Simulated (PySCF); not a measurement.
Gas-phase reaction: 2 SiH + 3 CH3SiH2 = 3 H2CSiH2 + Si2H5. Level: PBE0/def2-TZVP; standard pressure 1 bar.

Method: PySCF energies plus ideal-gas RRHO corrections (1 bar). Open shells (unrestricted): SiH (multiplicity 2, electronic degeneracy 4), CH3SiH2 (multiplicity 2), Si2H5 (multiplicity 2); the rest are closed-shell singlets. Spin-orbit splitting is ignored; it lowers the true energy and changes the entropy of SiH. CH3SiH2, H2CSiH2, Si2H5: computed as isolated molecules; such fragments, hydroxides, amides, oligomers or adducts are transient or little studied in the gas. The harmonic model lacks anharmonicity and excited electronic states, which grow with temperature; levels with a mode under 35 cm⁻¹ are left out. Internal rotation in CH3SiH2, Si2H5 is treated as a harmonic vibration of one conformer, which makes the entropy rough.

```
T (K)  1000/T (1/K)  log10 K
-----  ------------  -------
800          1.2500    12.00
1000         1.0000        ?
1200         0.8333     5.25
1400         0.7143     3.36
1600         0.6250     1.95
1800         0.5556     0.86
```

Problem. Fit log10 K = a + b·(1000/T) to the five rows, get the mean ΔH° and ΔS°, and predict log10 K at 1000 K.

Solution. Means: 1000/T = 0.7956, log10 K = 4.684. Sums of products about the means: Sxy = 4.83755, Sxx = 0.301215, so b = Sxy/Sxx = 16.06 and a = 4.684 − (16.06)×0.7956 = -8.09.
ΔH° = −R ln 10 × 1000 K × b = −19.145 × (16.06) = -307 kJ; ΔS° = R ln 10 × a = -155 J/K. The run's own values go from -313 kJ and -161 J/K at 800 K to -298 kJ and -149 J/K at 1800 K.
Prediction at 1000 K: -8.09 + (16.06)×1.0000 = 7.97. The computed value is 7.93, 0.04 from the line.
For scale, ΔH°(298 K) is -319 kJ at this level, -355 kJ at ωB97M-V/def2-TZVP†, and runs from -501 to -85 kJ over the 20 levels computed († marks an energy on the PBE0/def2-TZVP geometry).
